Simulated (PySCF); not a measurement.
Gas-phase reaction: 2 C3H7 (i-propyl) + 2 H2 ⇌ 3 C2H6

Computed with PySCF (xtb for GFN2) and rigid-rotor harmonic-oscillator thermochemistry at 1 bar. Table values come from the NASA 1993 polynomials. † marks an energy on the PBE0/def2-TZVP geometry and frequencies; other levels use their own. 6-31G* has spherical d functions here. Open shells (unrestricted): C3H7 (i-propyl) (multiplicity 2); the rest are closed-shell singlets. GFN2 has no spin-polarisation term. B3LYP is the form with VWN-RPA correlation. The harmonic model lacks anharmonicity and excited electronic states, which grow with temperature; levels with a mode under 35 cm⁻¹ are left out. Internal rotation in C3H7 (i-propyl), C2H6 is treated as a harmonic vibration of one conformer, which makes the entropy rough. The table's entry may be an old estimate for C3H7 (i-propyl) (not checked at source).

```
level               ΔH°(298 K), kJ  minus table  ΔG°(1200 K), kJ
------------------  --------------  -----------  ---------------
table                       -438.1            -           -236.8
B3LYP/6-31G*                -424.1         14.0           -195.5
GFN2-xTB                    -528.7        -90.6           -277.1
M06-2X/def2-TZVP†           -422.4         15.7           -191.0
LDA/def2-TZVP†              -455.6        -17.5           -224.3
ωB97X-V/def2-TZVP†          -428.6          9.5           -197.3
```
